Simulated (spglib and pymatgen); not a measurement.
Simulated powder pattern, Co Kα, λ = 1.79026 Å (kinematic, ideal powder, no thermal factors, no anomalous dispersion; the 14 strongest lines at most, above 1 %, up to 2θ = 90°):

```csv
2θ (°),I/Imax (%)
13.89,54
21.83,94
22.93,32
27.49,47
38.31,34
38.77,30
42.47,60
42.55,39
42.97,58
43.58,32
43.85,100
47.94,49
55.25,31
68.86,29
```

### Question
Which structure gives this pattern?
(A) CaGaCu, C2/m (No. 12), a = 10.0571 Å, b = 4.4223 Å, c = 7.2055 Å, α = γ = 90.00°, β = 132.90°
(B) Ca3Ga3Rh2, Pnma (No. 62), a = 8.0762 Å, b = 14.8035 Å, c = 5.8314 Å, α = β = γ = 90.00°
(C) Ca20(CdGa3)3, P422 (No. 89), a = b = 8.0423 Å, c = 14.9173 Å, α = β = γ = 90.00°

### Answer
B, Ca3Ga3Rh2, Pnma (No. 62), a = 8.0762 Å, b = 14.8035 Å, c = 5.8314 Å, α = β = γ = 90.00°

Other candidates: Ca20(CdGa3)3, DFT-relaxed, Materials Project mp-1227579; CaGaCu, DFT-relaxed, Materials Project mp-1227096.

The structure is the DFT-relaxed one (GGA, GGA+U or r2SCAN) of Materials Project entry mp-607230. By spglib and pymatgen, symprec 0.01 Å.
